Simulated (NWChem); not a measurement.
Molecule: C2H4ClFSi; SMILES F/C(Cl)=C\[SiH3]

All runs: NWChem. Medium grid unless said otherwise, to which SCAN and Minnesota functionals are sensitive. Geometry: optimised at B3LYP/6-31G* (spherical d). Total energies of different functionals are on different scales.

| level | energy (Ha) | highest occupied level (eV) | orbital gap (eV) | dipole (D) |
|---|---|---|---|---|
| PBE/def2-TZVP | -927.6834 | -6.56 | 4.78 | 0.92 |
| B3LYP/def2-TZVP | -928.2577 | -7.54 | 6.46 | 1.07 |
| M06-2X/def2-TZVP | -928.1091 | (withheld) | (withheld) | (withheld) |
| BLYP/def2-TZVP | -928.1716 | -6.41 | 4.77 | 0.95 |
| Hartree-Fock/def2-TZVP | -925.9965 | -10.42 | 13.19 | 1.29 |
| CAM-B3LYP/def2-TZVP | -928.1707 | -9.08 | 9.33 | 1.13 |

Question: What belongs in the gaps?

Answer: 
- M06-2X/def2-TZVP, highest occupied level (eV): -8.97
- M06-2X/def2-TZVP, orbital gap (eV): 9.00
- M06-2X/def2-TZVP, dipole (D): 1.19
